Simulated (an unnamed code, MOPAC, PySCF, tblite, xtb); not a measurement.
Energy landscape of H2S, triplet: collinear S-H-H surface. Scanned: S-H distance and H-H distance.

Methods: GFN2-xTB, 300 K electronic temperature (tblite); UHF/def2-TZVP (PySCF); PBE = unrestricted PBE/def2-TZVP (PySCF 2.14.0); r2SCAN = unrestricted r2SCAN/def2-TZVP in PySCF 2.14.0; UHF/aug-cc-pVTZ (unnamed code); MP2/aug-cc-pVTZ = unnamed code with MP2 on UHF/aug-cc-pVTZ, frozen core; CCSD/aug-cc-pVTZ = CCSD on UHF/aug-cc-pVTZ, frozen core run with the unnamed code; CCSD(T)/aug-cc-pVTZ = CCSD(T) on UHF/aug-cc-pVTZ, frozen core in the unnamed code; CASSCF(8,6)/cc-pVTZ (unnamed code); MRCISD+Q/cc-pVTZ = unnamed code with FIC MRCISD+Q on CASSCF(8,6)/cc-pVTZ, frozen core; CCSDT/cc-pVDZ = CCSDT on UHF/cc-pVDZ, frozen core in the unnamed code; CCSDT(Q)/cc-pVDZ = CCSDT(Q) on UHF/cc-pVDZ, frozen core in the unnamed code; AM1, unrestricted, heats of formation (MOPAC); PM6, unrestricted, heats of formation (MOPAC); GFN1-xTB (xtb); UKS-B3LYP/6-31G* = PySCF 2.14.0 with unrestricted B3LYP/6-31G*, spherical d; UHF/3-21G = unrestricted Hartree-Fock/3-21G in PySCF; UMP2/3-21G = unrestricted MP2 (frozen core)/3-21G in PySCF; UHF/STO-3G = unrestricted Hartree-Fock/STO-3G (PySCF).

Energies in mEh at chosen points (x: S-H distance (Å); y: H-H distance (Å)), relative to x = 2.95, y = 0.70:

```csv
method,"(1.75, 0.96)","(1.75, 0.76)","(1.14, 0.82)","(3.89, 0.82)","(1.37, 0.89)","(2.29, 0.96)","(1.75, 1.91)"
GFN2-xTB,-3.5,0.2,92.7,-2.0,18.1,0.8,51.4
UHF,40.7,28.2,134.8,2.1,61.3,28.1,83.0
PBE,11.9,6.7,102.8,0.5,27.9,14.9,59.2
r2SCAN,16.0,9.2,102.6,1.6,29.4,18.6,65.0
UHF/aug-cc-pVTZ,40.6,28.1,135.4,2.2,61.4,28.1,83.1
MP2/aug-cc-pVTZ,30.2,17.9,116.8,2.6,44.8,23.4,79.0
CCSD/aug-cc-pVTZ,28.8,18.5,120.9,1.5,47.2,21.3,78.1
CCSD(T)/aug-cc-pVTZ,26.9,17.1,118.6,1.6,44.7,20.8,75.2
"CASSCF(8,6)/cc-pVTZ",34.3,26.4,136.6,-1.1,59.3,20.2,71.1
MRCISD+Q/cc-pVTZ,28.6,18.5,120.5,1.4,46.8,21.7,76.8
CCSDT/cc-pVDZ,27.6,19.8,129.8,-1.3,49.3,18.9,75.4
CCSDT(Q)/cc-pVDZ,27.5,19.7,129.7,-1.3,49.2,18.9,75.3
AM1,18.8,-5.6,56.6,11.2,20.1,30.2,82.8
PM6,9.6,-8.0,76.0,-1.8,20.5,5.6,109.6
GFN1-xTB,-2.6,-7.5,73.2,-1.2,5.2,9.2,48.8
UKS-B3LYP/6-31G*,21.6,13.5,121.5,1.6,41.7,19.7,72.4
UHF/3-21G,43.8,30.8,157.6,2.9,74.8,28.0,90.0
UMP2/3-21G,40.7,28.0,153.2,1.9,70.0,24.9,88.0
UHF/STO-3G,52.7,27.2,180.5,9.8,80.3,40.4,130.5
```
